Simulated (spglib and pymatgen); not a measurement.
CaZrN₂: trigonal, a = 3.3142 Å, b = 3.3142 Å, c = 16.8201 Å, α = 90.00°, β = 90.00°, γ = 120.00°.

Task: Compute d for (-1 2 0) and (-2 2 3) and their interplanar angle.

Result: d(-1 2 0) = 1.657 Å, d(-2 2 3) = 1.390 Å, angle between normals 33.0°; both lie in the zone [632].

Task: Give the spacings of the planes (323) and (-1 3 2) and the angle between them.

Result: d(323) = 0.654 Å, d(-1 3 2) = 1.076 Å, angle between normals 55.2°; both lie in the zone [-5 -9 11].

Task: Give the spacings of the planes (3 -1 -1) and (231) and the angle between them.

Result: d(3 -1 -1) = 1.083 Å, d(231) = 0.658 Å, angle between normals 56.0°; both lie in the zone [2 -5 11].

The structure is the DFT-relaxed one (GGA, GGA+U or r2SCAN) of Materials Project entry mp-1029267. (spglib and pymatgen; tolerance 0.01 Å.)
